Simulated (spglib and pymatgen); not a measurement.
```
CELL_PARAMETERS angstrom
      5.58513     0.00000     0.00000
      0.00000     6.50157     0.00000
     -0.17013     0.00000     6.01353
ATOMIC_POSITIONS crystal
  Zn 0.00748 0.75000 0.47434
  Zn 0.99252 0.25000 0.52566
  Cu 0.50000 0.50000 0.50000
  Cu 0.50000 0.00000 0.50000
  H  0.39179 0.75000 0.80171
  H  0.60821 0.25000 0.19829
  H  0.81056 0.53681 0.80492
  H  0.18944 0.46319 0.19508
  H  0.18944 0.03681 0.19508
  H  0.81056 0.96319 0.80492
  Cl 0.70893 0.75000 0.15610
  Cl 0.29107 0.25000 0.84390
  O  0.36396 0.75000 0.64050
  O  0.63604 0.25000 0.35950
  O  0.82023 0.51655 0.64428
  O  0.17977 0.48345 0.35572
  O  0.17977 0.01655 0.35572
  O  0.82023 0.98345 0.64428
```

Problem. Compute the reciprocal basis b1, b2, b3 (a_i·b_j = 2π δ_ij).

Solution. rows in 1/Å:
```
1.1250  0.0000  0.0318
0.0000  0.9664  0.0000
0.0000  0.0000  1.0448
```

Zone volume 1.136 Å⁻³.

Problem. How many irreducible k-points remain of a Γ-centred 6×6×6 mesh, with time reversal?

Solution. 80 of 216.

Structure: Materials Project mp-1105196, relaxed with DFT. Worked out with spglib and pymatgen to 0.01 Å.
